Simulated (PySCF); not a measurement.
Gas-phase reaction: 4 SiH4 + C4H8 (isobutene) ⇌ 4 H2CSiH2 + 4 H2

Computed with PySCF and rigid-rotor harmonic-oscillator thermochemistry at 1 bar. † marks an energy on the PBE0/def2-TZVP geometry and frequencies; other levels use their own. MP2 and CCSD(T) freeze the core. 6-31G* has spherical d functions here. All species are closed-shell singlets. B3LYP is the form with VWN-RPA correlation. H2CSiH2: computed as isolated molecules; such fragments, hydroxides, amides, oligomers or adducts are transient or little studied in the gas. MP2 isn't extrapolated to the basis-set limit; its ΔH°(298 K) is 740.0 kJ in def2-SVP and 675.8 kJ in def2-TZVPP. CCSD(T) isn't extrapolated to the basis-set limit. The harmonic model lacks anharmonicity and excited electronic states, which grow with temperature; levels with a mode under 35 cm⁻¹ are left out. Internal rotation in C4H8 (isobutene) is treated as a harmonic vibration of one conformer, which makes the entropy rough.

| level | ΔE electronic, kJ | ΔH°(298 K), kJ | ΔS°(298 K), J/K | ΔG°(1600 K), kJ |
|---|---|---|---|---|
| B3LYP/6-31G* | 771 | 711 | 396 | 13 |
| CCSD(T)/def2-SVP† | 788 | 730 | 394 | 38 |
| HF/6-31G* | 930 | 864 | 390 | 170 |
| MP2/def2-TZVPP† | 734 | 676 | 394 | -17 |
| PBE0/def2-TZVP | 768 | 709 | 394 | 17 |
| LDA/def2-TZVP† | 774 | 715 | 394 | 23 |
| ωB97M-V/def2-TZVP† | 753 | 694 | 394 | 2 |
ΔH° is lowest at MP2/def2-TZVPP† and highest at HF/6-31G*. No reference value is set beside these.
